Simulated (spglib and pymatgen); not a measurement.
# Yb(ErS2)2 in Pnma

Space group Pnma (No. 62); a = 12.887 Å, b = 3.860 Å, c = 13.044 Å, α = β = γ = 90.00°

```
atom  site  symmetry       x       y       z
----  ----  --------  ------  ------  ------
Yb      4c       .m.  0.1305  0.2500  0.4172
Er      4c       .m.  0.1076  0.7500  0.0837
Er      4c       .m.  0.3533  0.2500  0.2022
S       4c       .m.  0.0293  0.2500  0.6167
S       4c       .m.  0.2169  0.7500  0.2640
S       4c       .m.  0.4659  0.2500  0.3822
S       4c       .m.  0.2435  0.2500  0.0247
```

All Yb atoms are moved by 0.15 Å along [100], the rest is kept.

Q: Which space group has the crystal after this change?

A: Orthorhombic, point group mm2 (order 4, from 8), Pearson symbol oP28. Sites in one of the equivalent settings:

Space group Pmc2₁ (No. 26); a = 3.860 Å, b = 13.044 Å, c = 12.887 Å, α = β = γ = 90.00°

| atom | site | symmetry | x | y | z |
|---|---|---|---|---|---|
| Yb | 2a | m.. | 0.0000 | 0.3328 | 0.1188 |
| Yb | 2b | m.. | 0.5000 | 0.1672 | 0.8579 |
| Er | 2a | m.. | 0.0000 | 0.1663 | 0.3924 |
| Er | 2b | m.. | 0.5000 | 0.6663 | 0.1076 |
| Er | 2a | m.. | 0.0000 | 0.5478 | 0.3533 |
| Er | 2b | m.. | 0.5000 | 0.0478 | 0.1467 |
| S | 2a | m.. | 0.0000 | 0.1333 | 0.0293 |
| S | 2b | m.. | 0.5000 | 0.6333 | 0.4707 |
| S | 2a | m.. | 0.0000 | 0.0140 | 0.7831 |
| S | 2b | m.. | 0.5000 | 0.4860 | 0.2169 |
| S | 2a | m.. | 0.0000 | 0.3678 | 0.4659 |
| S | 2b | m.. | 0.5000 | 0.1322 | 0.5341 |
| S | 2a | m.. | 0.0000 | 0.7253 | 0.2435 |
| S | 2b | m.. | 0.5000 | 0.2253 | 0.2565 |

The structure is the DFT-relaxed one (GGA, GGA+U or r2SCAN) of Materials Project entry mp-865865. (spglib and pymatgen; tolerance 0.01 Å.)
